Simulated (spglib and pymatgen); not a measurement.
Space group Cmcm (No. 63); a = 7.2651 Å, b = 4.9087 Å, c = 7.2781 Å, α = 90.00°, β = 90.00°, γ = 90.00°

```csv
atom,site,symmetry,x,y,z
Ba,4c,m2m,0.0000,0.2559,0.2500
```

Q: What layers does a cut along (001) meet, and what is the surface unit cell?

A: Surface mesh 4.384 Å × 4.384 Å, angle 111.9°, area 17.83 Å². The stacking repeats (up to a lateral shift) every 7.278 Å. Layers (atoms within 0.1 Å grouped), per mesh:

```tsv
layer	height (Å)	atoms	gap to next (Å)
1	0.00	Ba	3.64
2	3.64	Ba	3.64
```

Structure: Materials Project mp-1096840, relaxed with DFT. By spglib and pymatgen, symprec 0.01 Å.
